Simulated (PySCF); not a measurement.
Gas-phase reaction: 2 SnHCl₃ → 2 SnCl₂ + 2 H + Cl₂

Method: PySCF energies plus ideal-gas RRHO corrections (1 bar). † marks an energy on the PBE0/def2-TZVP geometry and frequencies. MP2 and CCSD(T) freeze the core. Open shells (unrestricted): H (multiplicity 2); the rest are closed-shell singlets. Sn: scalar-relativistic def2 core potential, no spin-orbit coupling. SnHCl₃: computed as isolated molecules; such fragments, hydroxides, amides, oligomers or adducts are transient or little studied in the gas. MP2 isn't extrapolated to the basis-set limit. CCSD(T) isn't extrapolated to the basis-set limit.

MP2/def2-TZVPP† gives ΔH°(298 K) = 689 kJ.

Problem. What do PBE0/def2-SVP†, ωB97X-V/def2-TZVP†, CCSD(T)/def2-SVP† give?

Solution. PBE0/def2-SVP†: 681 kJ; ωB97X-V/def2-TZVP†: 719 kJ; CCSD(T)/def2-SVP†: 716 kJ. For scale, ΔH°(298 K) is 689 kJ at this level, 700 kJ at ωB97M-V/def2-TZVP†, and runs from 420 to 730 kJ over the 18 levels computed.
